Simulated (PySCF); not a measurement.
Gas-phase reaction: 3 NH₂ + 3 SiHF₂ = 2 SiF₃NH₂ + H₃SiNH₂

Computed with PySCF and rigid-rotor harmonic-oscillator thermochemistry at 1 bar. † marks an energy on the PBE0/def2-TZVP geometry and frequencies; other levels use their own. CCSD(T) freezes the core. 6-31G* has spherical d functions here. Open shells (unrestricted): NH₂ (multiplicity 2), SiHF₂ (multiplicity 2); the rest are closed-shell singlets. B3LYP is the form with VWN-RPA correlation. SiHF₂, SiF₃NH₂, H₃SiNH₂: computed as isolated molecules; such fragments, hydroxides, amides, oligomers or adducts are transient or little studied in the gas. CCSD(T) isn't extrapolated to the basis-set limit; its ΔH°(298 K) is -1387.0 kJ in def2-SVP and -1438.5 kJ in def2-TZVPP. The harmonic model lacks anharmonicity and excited electronic states, which grow with temperature; levels with a mode under 35 cm⁻¹ are left out. Internal rotation in SiF₃NH₂, H₃SiNH₂ is treated as a harmonic vibration of one conformer, which makes the entropy rough.

```
level                ΔE electronic, kJ  ΔH°(298 K), kJ  ΔS°(298 K), J/K  ΔG°(1000 K), kJ
-------------------  -----------------  --------------  ---------------  ---------------
B3LYP/6-31G*                     -1419           -1368             -485             -891
BLYP/def2-TZVP†                  -1366           -1316             -482             -843
CCSD(T)/def2-SVP†                -1437           -1387             -482             -913
CCSD(T)/def2-TZVPP†              -1489           -1439             -482             -965
HF/6-31G*                        -1158           -1109             -480             -637
HF/def2-TZVP†                    -1159           -1109             -482             -635
PBE/def2-SVP                     -1443           -1393             -480             -922
r2SCAN/def2-TZVP†                -1429           -1379             -482             -905
ωB97M-V/def2-TZVP†               -1530           -1480             -482            -1006
ωB97X-V/def2-TZVP†               -1507           -1457             -482             -983
```
ΔH° is lowest at ωB97M-V/def2-TZVP† and highest at HF/def2-TZVP†. No reference value is set beside these.
